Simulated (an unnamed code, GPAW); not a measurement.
**H2BrCl (model structure): optical spectrum from first principles**

Wanted: where H2BrCl (model structure) starts to absorb, how strongly, and its refractive index. The cell was made here by substitution or stacking, whether or not such a phase is known. It was built so: 1 of the 2 Br atoms of the cell replaced by Cl in the Cmc2_1 structure of HBr. The cell is first relaxed with the unnamed code.

Calculated with GPAW 26.7.0; DFT, PBE, plane-wave PAW (GPAW data sets), scalar-relativistic, RPA, optical limit.

Most raw output is cut from this account.

### Step 1. Set-up

The structure is monoclinic, space group Cm (No. 8). Conventional cell: a = 5.148 Å, b = 5.792 Å, c = 5.313 Å, α = 90.00°, β = 90.00°, γ = 90.00°. Nearest to Br lie 1 H at 1.31 Å. Cl has 1 H at 1.31 Å nearest. H has 1 Cl at 1.31 Å nearest. H has 1 Br at 1.31 Å nearest. 1 of the 2 Br atoms of the cell replaced by Cl in the Cmc2_1 structure of HBr. Farther neighbours and most contacts between anions are not listed.

### Step 2. Relaxation

Spectra hang on bond lengths, so the cell is first brought to its minimum.

This step: DFT, PBE, plane-wave PAW, default files, scalar-relativistic, relaxation (unnamed code).

Contents of input.yaml:

```yaml
crystal:
  lattice:
    - [2.8958543, -2.57409272, 0.0]
    - [2.8958543, 2.57409272, 0.0]
    - [0.0, 0.0, 5.31285166]
  atoms:
    - { symbol: Br, position: [0.25, 0.75, 0.0] }
    - { symbol: Cl, position: [0.75, 0.25, 0.5] }
    - { symbol: H, position: [0.925, 0.075, 0.321] }
    - { symbol: H, position: [0.075, 0.925, 0.821] }
kpoints:
  mp_grid: { grid: [6, 6, 4] }
scf:
  occupations: { method: fermi_dirac, width: 0.05 }
hamiltonian:
  xc: pbe
output:
  forces: true
  stress: true
relax:
  f_tol: 0.02
  max_steps: 50
  cell: {}
```

The run is started by

```sh
> dft run input.yaml --threads 1 --pin off --max-ram 4096MiB --backend cpu --events-out ev --progress --plain --runs-dir out
```

The job ended after 78 s (1 thread of Arm Neoverse V1, shared host; peak memory 0.4 GiB).

Step by step:

```tsv
step	energy less that of the first step (eV)	largest force component (eV/Å)	pressure (GPa)	volume (Å³)
1	0.0000	3.1800	5.42	79.21
2	-0.2598	0.7924	1.52	89.19
3	-0.3087	0.8099	-0.29	92.87
4	-0.3394	0.2211	0.59	96.25
5	-0.3597	0.0482	0.17	97.99
6	-0.3612	0.0793	-0.08	98.99
7	-0.3617	0.0709	-0.02	99.57
8	-0.3617	0.0184	0.00	101.30
9*	-0.3779	0.0215	0.12	101.30
10	-0.3802	0.0114	0.06	104.12
11	-0.3814	0.0173	-0.01	109.17
12	-0.3816	0.0056	0.00	109.44
13	-0.3812	0.0205	-0.01	110.12
14	-0.3816	0.0072	0.00	109.75
15	-0.3816	0.0033	0.00	109.97
16*	-0.3853	0.0013	0.01	109.97
```

Relaxation steps marked * repeat the geometry before them on a plane-wave basis chosen anew for their cell, so energy and pressure can jump there. Relaxation step 13 was tried and not accepted.

The run keeps the 2 symmetry operations that it works with, so distortions that break them were not tested.

```tsv
cell as run	before	after	change
a (Å)	3.875	4.599	+18.7 %
b (Å)	3.875	4.599	+18.7 %
c (Å)	5.313	5.376	+1.2 %
α (°)	90.00	89.45	-0.6 %
β (°)	90.00	90.55	+0.6 %
γ (°)	83.27	75.29	-9.6 %
volume (Å³/atom)	19.80	27.49	+38.8 %
```

The atoms that moved most (Å, as changes of fractional coordinates times the final cell):

```tsv
atom	dx	dy	dz	length
Cl2	0.000	-0.178	-0.009	0.178
H4	0.000	0.147	-0.055	0.157
Br1	0.000	0.128	0.061	0.142
H3	0.000	-0.097	0.003	0.097
```

Final coordinates:

```xyz
4
Lattice="3.6418 -2.8089 -0.0212 3.6418 2.8089 0.0212 0.0000 0.0437 5.3756" Properties=species:S:1:pos:R:3 pbc="T T T"
Br    3.6418    1.5325    0.0717
Cl    3.6418   -1.5606    2.6682
H     3.6418   -2.4704    1.7103
H     3.6418    2.5702    4.3765
```

The relaxation ends with a largest force component of 0.0013 eV/Å and a pressure of 0.01 GPa.

### Step 3. Ground state

First the ground state: is it a metal or has it a gap?

This step: DFT, PBE, plane-wave PAW (GPAW data sets), scalar-relativistic, ground state (GPAW 26.7.0).

Contents of gs.py:

```python
from ase import Atoms
from ase.dft.bandgap import bandgap
from gpaw import GPAW, PW, FermiDirac

atoms = Atoms(['Br', 'Cl', 'H', 'H'],
              cell=[[3.641766153500, -2.808932958800, -0.021166945000],
                    [3.641766153500, 2.808932958800, 0.021166945000],
                    [0.000000000000, 0.043687952000, 5.375555509900]],
              scaled_positions=[[0.227287726900, 0.772712273100, 0.011193154200],
                                [0.781666437200, 0.218333562800, 0.498566913100],
                                [0.942246346600, 0.057753653400, 0.321636701500],
                                [0.048799489200, 0.951200510800, 0.810603231200]],
              pbc=[True, True, True])
atoms.calc = GPAW(mode=PW(500), xc='PBE', kpts={'size': (5, 5, 4), 'gamma': True},
                  occupations=FermiDirac(0.05), maxiter=150, txt='gs.txt')
print('energy (eV)', atoms.get_potential_energy())
print('Fermi level (eV)', atoms.calc.get_fermi_level())
print('valence electrons', atoms.calc.get_number_of_electrons())
print('gap (eV)', bandgap(atoms.calc, output=None)[0])
print('direct gap (eV)', bandgap(atoms.calc, direct=True, output=None)[0])
atoms.calc.write('gs.gpw')
```

The run is started by

```sh
> OMP_NUM_THREADS=1 python gs.py
```

Numbers from this step:

| Property | Result |
| --- | --- |
| energy | -11.67 eV |
| Fermi energy | 0.02080 eV |
| gap on the k-mesh | 5.116 eV |
| direct gap on the mesh | 5.129 eV |
| electrons | 16 |

There is a gap, 5.12 eV on this mesh (points off the mesh can give less), so no carriers' term is needed.

### Step 4. Bands for the response

The response needs many more empty bands than the density does.

This step: DFT, PBE, plane-wave PAW (GPAW data sets), scalar-relativistic, bands at fixed density (GPAW 26.7.0).

Contents of nscf.py:

```python
from ase.dft.bandgap import bandgap
from gpaw import GPAW, FermiDirac

calc = GPAW('gs.gpw').fixed_density(kpts={'size': (7, 7, 6), 'gamma': True}, nbands=66, convergence={'bands': 60},
                                    occupations=FermiDirac(0.001), txt='nscf.txt')
print('gap (eV)', bandgap(calc, output=None)[0])
print('direct gap (eV)', bandgap(calc, direct=True, output=None)[0])
print('top band over the Fermi level (eV)', min(calc.get_eigenvalues(kpt=k)[59] for k in range(len(calc.get_ibz_k_points()))) - calc.get_fermi_level())
calc.write('full.gpw', mode='all')
```

The run is started by

```sh
> OMP_NUM_THREADS=1 python nscf.py
```

### Step 5. Dielectric function, RPA

Transitions between filled and empty bands, summed over the zone, give the optical response, so mesh, band count and broadening shape it.

The induced potential is part of this response.

This step: DFT, PBE, plane-wave PAW (GPAW data sets), scalar-relativistic, RPA, optical limit (GPAW 26.7.0).

Contents of df.py:

```python
from gpaw.response.df import DielectricFunction

df = DielectricFunction('full.gpw', frequencies={'type': 'nonlinear', 'domega0': 0.03, 'omega2': 8},
                        ecut=60,
                        eta=0.1,
                        nbands=60,
                        txt='df.txt')
for direction in ['x', 'y', 'z']:
    df.get_dielectric_function(xc='RPA', direction=direction, filename=f'df_{direction}.csv')
```

The run is started by

```sh
> OMP_NUM_THREADS=1 python df.py
```

Numbers from this step:

- electronic dielectric constant ε∞, mean over x, y and z (by symmetry where fewer were run): 2.011
- main peak of Im epsilon, first axis: 9.793 eV

Some rows of df_x.csv (energy; Re and Im without local fields; Re and Im with them):

```text
0.000000, 2.099065, 0.000000, 1.765000, 0.000000
0.555532, 2.102214, 0.001139, 1.767091, 0.000756
1.143969, 2.112596, 0.002408, 1.773997, 0.001605
1.768324, 2.132210, 0.003915, 1.787103, 0.002624
2.431988, 2.164337, 0.005848, 1.808749, 0.003963
3.138794, 2.214801, 0.008608, 1.843261, 0.005947
3.893091, 2.295586, 0.013300, 1.900075, 0.009542
4.699832, 2.442165, 0.026174, 2.009823, 0.020618
5.564682, 2.638366, 0.228505, 2.157416, 0.221768
6.494155, 2.731582, 0.468755, 2.107146, 0.468252
7.495775, 2.930841, 0.422332, 1.975545, 0.365338
8.578281, 3.861385, 2.924492, 2.708732, 1.070256
9.751884, 0.592642, 2.883039, 1.397473, 1.959967
11.028587, 1.236670, 0.911662, 0.958803, 0.576183
12.422601, 2.112915, 1.441555, 1.417325, 0.513945
13.950874, 1.019091, 2.459237, 1.477351, 0.857504
15.633783, 0.198718, 1.428638, 1.065217, 0.857667
17.496047, 0.161896, 0.885946, 0.919528, 0.757286
19.567954, 0.114527, 0.493109, 0.922413, 0.757319
```

The Im ε has structure finer than the step of the table below, so its rows give means over 1 eV, whole bins alone (the curve runs from 0 to 21.9 eV). Peaks (eV: height): E ∥ x 6.9: 0.576, 9.8: 1.97, 14.3: 0.986; E ∥ y 7.1: 2.96, 8.3: 3.05, 9.9: 1.48, 12.5: 1.43; E ∥ z 7.0: 4.98, 7.9: 4.30, 9.5: 1.59.

Values under the direct gap are tails of Lorentzian lines. Table of Im ε by photon energy; means over each step:

```tsv
photon energy (eV)	E ∥ x	E ∥ y	E ∥ z
1	0.00140	0.00242	0.00326
2	0.00308	0.00536	0.00729
3	0.00558	0.00974	0.0134
4	0.0107	0.0181	0.0255
5	0.0683	0.0525	0.0715
6	0.338	0.443	0.608
7	0.503	2.11	3.58
8	0.493	1.86	2.63
9	1.51	1.06	0.893
10	1.49	1.28	1.28
11	0.626	1.05	1.02
12	0.480	1.07	0.929
13	0.677	1.28	1.13
14	0.862	1.24	1.09
15	0.882	0.929	0.890
16	0.856	0.937	0.834
17	0.848	0.993	0.908
18	0.773	0.719	0.719
19	0.691	0.570	0.507
20	0.743	0.545	0.388
21	0.684	0.412	0.379
```

Re ε against photon energy:

```tsv
photon energy (eV)	E ∥ x	E ∥ y	E ∥ z
0	1.76	2.05	2.22
1	1.77	2.06	2.23
2	1.79	2.10	2.28
3	1.84	2.17	2.38
4	1.91	2.30	2.57
5	2.09	2.57	2.94
6	2.25	3.15	3.83
7	2.02	3.35	4.19
8	2.46	1.97	-1.25
9	2.32	1.49	1.17
10	0.751	1.23	0.935
11	0.942	1.32	0.925
12	1.26	1.41	1.18
13	1.57	1.04	1.15
14	1.47	1.03	0.825
15	1.18	0.736	0.700
16	1.16	0.912	0.854
17	1.04	0.694	0.645
18	0.774	0.446	0.363
19	0.868	0.587	0.553
20	0.812	0.514	0.540
21	0.657	0.540	0.648
```

Refractive index n and extinction k against photon energy:

```tsv
photon energy (eV)	n, E ∥ x	k, E ∥ x	n, E ∥ y	k, E ∥ y
0	1.33	0	1.43	0
1	1.33	5.2e-4	1.44	8.4e-4
2	1.34	0.00114	1.45	0.00183
3	1.35	0.00203	1.47	0.00326
4	1.38	0.00373	1.52	0.00581
5	1.45	0.0151	1.60	0.0130
6	1.50	0.0974	1.78	0.118
7	1.44	0.198	1.96	0.692
8	1.57	0.147	1.48	0.486
9	1.61	0.519	1.27	0.345
10	1.12	0.704	1.24	0.566
11	1.01	0.289	1.22	0.414
12	1.14	0.198	1.26	0.413
13	1.28	0.266	1.15	0.532
14	1.26	0.349	1.15	0.540
15	1.15	0.366	0.972	0.456
16	1.13	0.362	1.05	0.438
17	1.09	0.389	0.972	0.501
18	0.977	0.424	0.801	0.443
19	0.997	0.355	0.836	0.334
20	0.972	0.364	0.799	0.354
21	0.894	0.378	0.781	0.265
```

Values under the direct gap are tails of Lorentzian lines. Im ε, E ∥ x against photon energy; read off at these points:

```tsv
photon energy (eV)	without local fields	with local fields
0.00	0	0
0.50	0.00102	6.8e-4
1.00	0.00209	0.00139
1.50	0.00324	0.00217
2.00	0.00454	0.00305
2.50	0.00608	0.00412
3.00	0.00798	0.00549
3.50	0.0105	0.00738
4.00	0.0143	0.0103
4.50	0.0210	0.0160
5.00	0.0508	0.0437
5.50	0.236	0.225
6.00	0.294	0.293
6.50	0.468	0.467
7.00	0.524	0.567
7.50	0.421	0.363
8.00	0.862	0.461
8.50	2.36	0.869
8.89	3.06	1.46
9.00	2.96	1.67
9.50	3.17	1.69
9.82	2.55	1.97
10.00	1.86	1.57
10.50	1.20	0.891
11.00	0.914	0.585
11.50	0.913	0.469
12.00	1.01	0.453
12.50	1.51	0.516
13.00	2.30	0.680
13.17	2.31	0.786
13.50	1.93	0.756
14.00	2.45	0.878
14.31	2.13	0.986
14.50	1.98	0.943
15.00	1.73	0.839
15.50	1.52	0.909
16.00	1.49	0.821
16.50	1.14	0.885
17.00	1.03	0.851
17.50	0.887	0.758
18.00	0.686	0.830
18.50	0.680	0.687
19.00	0.591	0.707
19.50	0.519	0.732
20.00	0.397	0.707
20.50	0.304	0.761
21.00	0.238	0.676
21.50	0.234	0.608
```

The reflectivity at normal incidence has structure finer than the step of the table below, so its rows give means over 1 eV, whole bins alone (the curve runs from 0 to 21.9 eV). Peaks (eV: height): E ∥ x 9.9: 11.3, 17.9: 4.83, 20.8: 4.30; E ∥ y 7.0: 15.6, 8.3: 18.4, 9.9: 7.37, 14.4: 9.09, 17.4: 8.32; E ∥ z 8.0: 38.3, 9.6: 8.50, 17.8: 8.75.

Table of reflectivity at normal incidence by photon energy; means over each step:

```tsv
photon energy (eV)	E ∥ x (%)	E ∥ y (%)	E ∥ z (%)
1	2.02	3.21	3.94
2	2.11	3.37	4.16
3	2.28	3.68	4.59
4	2.59	4.25	5.38
5	3.34	5.45	7.06
6	4.01	8.17	11.1
7	3.72	12.9	20.3
8	4.96	10.6	26.1
9	8.42	5.05	4.45
10	8.69	6.14	6.72
11	2.44	4.62	5.07
12	1.47	4.72	3.90
13	2.69	6.49	5.51
14	3.51	6.85	6.25
15	3.55	5.50	5.27
16	3.48	4.86	4.36
17	3.67	6.81	5.94
18	3.53	6.61	7.14
19	2.83	4.23	4.65
20	3.46	4.50	3.38
21	4.02	3.49	2.27
```

At chosen wavelengths:

```tsv
wavelength (nm)	n x	k x	R (%) x	1/α x	n y	k y	R (%) y	1/α y
1550	1.33	0.000	2.0	298 µm	1.43	0.001	3.2	186 µm
800	1.33	0.001	2.1	76 µm	1.44	0.001	3.3	47 µm
633	1.34	0.001	2.1	45 µm	1.45	0.002	3.4	28 µm
365	1.36	0.003	2.4	11 µm	1.49	0.004	3.9	7.2 µm
308	1.38	0.004	2.6	6.5 µm	1.52	0.006	4.2	4.2 µm
248	1.44	0.015	3.3	1.3 µm	1.60	0.013	5.4	1.5 µm
193	1.47	0.162	4.0	95 nm	1.87	0.215	9.6	71 nm
```

Below the direct gap, k and the depth come from the tails of the Lorentzian lines, not from transitions.

Rows near the edge hang on the gap, which this functional as a rule makes too small, and phonon-assisted absorption is left out.

### Step 6. Results

```yaml
electronic_dielectric_constant_eps_infinity_mean_over_x_y_and_z_by_symmetry_where_fewer_were_run_rpa: 2.01
main_peak_of_im_epsilon_first_axis: 9.79 eV
```

**Reading.** At this level (PBE, RPA) H2BrCl has a mean ε∞ = 2.01 and n = 1.33 at 1550 nm (E ∥ x), and Im ε peaks at 9.8 eV (E ∥ x). The cell grew by 38.8 % in volume. On the mesh the gap is 5.12 eV and the least direct gap 5.13 eV. Local fields change the static value along x from 2.10 to 1.76 (-16 %). Distinct maxima of Im ε, read by a parabola through the highest points, lie at 9.23 eV (1.8), 9.79 eV (2.0), 14.28 eV (0.99) and 17.87 eV (0.92) for E ∥ x. The static values by axis are 1.76 (x), 2.05 (y), 2.22 (z). Excitons and phonon-assisted transitions are missing; PBE gaps are as a rule too small, which pulls the onset down and ε∞ up. The sum runs over mesh points, so small or evenly spaced maxima can still be ripples of the mesh. The cell grew by 39 % in the relaxation, which can come from the guessed start or, where layers or molecules are weakly bound, from the missing dispersion term; a larger cell lowers ε. Besides steps told in other documents, this task had 1 run with a known fault of program or setting; those not told in a step above aren't shown.

[Machine, clock and banner lines and Python warnings are left out of the logs.]

[Logs are printed without paths, hosts, clocks, repeated set-up lines and the standing remarks that a program may print on its own settings, such as how far it seeks lower states.]

[Hosts, paths, dates, database ids (printed as entryN), source tags and the programs' standing remarks are cut or masked in the printed files.]
